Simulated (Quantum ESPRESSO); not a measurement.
A worked fit of the energy against the mesh, with one run withheld: Si (R-3m, 2 atoms in the cell)

```
Si
1.0
    0.00000     2.70735     2.70735
    2.70735     0.00000     2.70735
    2.70735     2.70735     0.00000
Si
2
Direct
  0.00533   0.00533   0.00533
  0.25000   0.25000   0.25000
```

Method: PBEsol, PseudoDojo standard norm-conserving (PBESOL) pseudopotentials (plane waves; Quantum ESPRESSO 7.5).

Base settings: ecutwfc = 40 Ry; occupations = smearing; smearing = fd; degauss = 0.000734986 Ry; potentials = {Si: Si.upf}; K_POINTS = automatic 8 8 8 0 0 0; conv_thr = 1e-11 Ry; mixing_beta = 0.5.

The last step of the ladder, which sets the zero, is K_POINTS = automatic 23 23 23 0 0 0.

The starting cell has typed, rounded lattice constants, without a prior relaxation at this level. Its lattice was rescaled by up to half a per cent. One atom was moved a little off its site on purpose.

The meshes are centred on Γ.

In a gapped crystal the sum over the mesh converges exponentially with the size of the supercell that the mesh stands for: ln(ΔF) = a + b·N.

```
K_POINTS                  divisions along the first axis  F less the last step's (meV/atom)  ln of it
------------------------  ------------------------------  ---------------------------------  --------
automatic 6 6 6 0 0 0                                  6                              13.08     2.571
automatic 7 7 7 0 0 0                                  7                                  ?         ?
automatic 8 8 8 0 0 0                                  8                               2.18     0.779
automatic 9 9 9 0 0 0                                  9                               0.94    -0.062
automatic 10 10 10 0 0 0                              10                               0.42    -0.868
```

Fit the line to the 4 rows given and predict the withheld one.

Means: x̄ = 8.2500, ȳ = 0.60500. Σ(x − x̄)(y − ȳ) = -7.545 and Σ(x − x̄)² = 8.750, so b = -0.8623 and a = ȳ − b·x̄ = 7.7190; each further division cuts the miss by a factor of 2.4. The largest residual of the fitted rows is 0.042. At x = 7 the line gives 1.683, that is 5.38 meV/atom. The run gave 5.23 meV/atom, a miss of 0.15 meV/atom (3 %). The table is a window of a longer ladder. The rows were chosen because the form fits them, the withheld one included, so this shows the method and is no test of the form.

Left out of this page: 11 runs of the series outside the window shown, repeating another row's setting, or not comparable.
